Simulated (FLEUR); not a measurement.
# Convergence study of the basis cutoff for BaF2 (I4mm, 3 atoms in the cell)

```
BaF2
1.0
    0.00000     3.09070     3.09070
    3.09070     0.00000     3.09070
    3.09070     3.09070     0.00000
Ba F
1 2
Cartesian
  0.00000   0.00000   0.05000
  1.54535   1.54535   1.54535
  4.63605   4.63605   4.63605
```

Computed with PBE, all-electron FLAPW (FLEUR), scalar-relativistic valence.

Base settings: Kmax = 3.8 1/bohr; GmaxXC = 11.4 1/bohr; xcFunctional = pbe; jspins = 1; l_soc = F; mode = hist; fermiSmearingEnergy = 0.00036749 Htr; mesh (inpgen div1-3) = 3 3 3; inpgen gamma flag = false; Gmax = 11.4 1/bohr.

Moved along: Gmax, GmaxXC.

The second cell is the first with its lattice scaled by 0.98.

The mesh stays at the base's, so the ladder's end is converged at best in this setting alone.

Only quantities that move along the ladder and can be compared are tabulated.

Core times come from one kind of shared machine, to one figure; runs under 30 s give none.

The starting cell has typed, rounded lattice constants, without a prior relaxation at this level. Its lattice was rescaled by up to half a per cent. One atom was moved a little off its site on purpose. Values depend on the basis (sphere radii, cutoffs, local orbitals), which need not be converged.

| Kmax | free energy less the last step's (meV/atom) | energy of the compressed cell less the first (meV/atom) | gap on the mesh (eV) | core time / last (rough) |
|---|---|---|---|---|
| 2.25 1/bohr | 16889.17 | 477.59 | 8.527 | – |
| 2.4 1/bohr | 11316.27 | 17.36 | 6.582 | – |
| 2.55 1/bohr | 8158.07 | 425.78 | 8.286 | – |
| 2.69 1/bohr | 5243.96 | -129.40 | 7.497 | – |
| 2.82 1/bohr | 3794.52 | -179.81 | 7.887 | – |
| 2.94 1/bohr | 2508.22 | 217.82 | 7.659 | – |
| 3.18 1/bohr | 1343.12 | -63.97 | 7.315 | – |
| 3.4 1/bohr | 713.52 | 9.99 | 7.209 | – |
| 3.6 1/bohr | 398.94 | 25.46 | 7.154 | – |
| 3.8 1/bohr | 226.39 | 14.27 | 7.104 | 0.4 |
| 3.99 1/bohr | 118.55 | 28.83 | 7.075 | 0.4 |
| 4.16 1/bohr | 71.69 | 31.09 | 7.053 | 0.5 |
| 4.42 1/bohr | 31.18 | 31.00 | 7.033 | 0.4 |
| 4.65 1/bohr | 12.88 | 30.15 | 7.020 | 0.7 |
| 5.03 1/bohr | 0.00 | 30.56 | 7.005 | 1 |

Coarsest Kmax that holds the gap on the mesh within 0.02 eV: not settled: the last two steps still differ by 0.015 eV, over half the tolerance, so the ladder does not show it.

Coarsest Kmax that holds the free energy within 5 meV/atom: not settled: the last two steps still differ by 13 meV/atom, over half the tolerance, so the ladder does not show it.

Coarsest Kmax that holds the energy of the compressed cell less the first within 2 meV/atom of the last step, with all finer ones: 3.99 1/bohr, at about 0.4 of the last step's time; the step before is off by 16 meV/atom.
